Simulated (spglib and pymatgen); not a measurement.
**Sn₃Ru₂ in P-4c2**

Space group P-4c2 (No. 116); a = b = 6.204 Å, c = 9.978 Å, α = β = γ = 90.00°

| atom | site | symmetry | x | y | z |
|---|---|---|---|---|---|
| Sn | 8j | 1 | 0.2216 | 0.3419 | 0.0841 |
| Sn | 4f | ..2 | 0.1794 | 0.1794 | 0.7500 |
| Ru | 4i | 2.. | 0.5000 | 0.0000 | 0.1239 |
| Ru | 2c | -4.. | 0.0000 | 0.0000 | 0.0000 |
| Ru | 2b | 2.22 | 0.5000 | 0.5000 | 0.2500 |

### Question
Do the factor-group analysis of the Γ-point phonons.

### Answer
Point group -42m, 20 atoms in the primitive cell, 60 modes. Γ = 5A1 + 7A2 + 6B1 + 8B2 + 17E. Acoustic: B2 + E. IR active: 7B2 + 16E. Raman active: 5A1 + 6B1 + 7B2 + 16E. Silent: 7A2. (Labels as in phonopy's character tables, standard setting.)

### Question
Which tensor components does the point group allow?

### Answer
```
Property                                                                               Result
------------------------  -------------------------------------------------------------------
Point group                                                                              -42m
Centre of inversion                                                                        no
Chiral (Sohncke) group                                                                     no
Spontaneous polarisation                                                            forbidden
Dielectric tensor                                       2 independent; non-zero ε11, ε22, ε33
Piezoelectric tensor                               2 independent; non-zero d15, d24, d31, d32
Elastic tensor            6 independent; non-zero C11, C12, C13, C22, C23, C33, C44, C55, C66
```

(Cartesian frame: a along x, b in the xy plane; Voigt indices.)

The structure is the DFT-relaxed one (GGA, GGA+U or r2SCAN) of Materials Project entry mp-680677. Worked out with spglib and pymatgen to 0.01 Å.
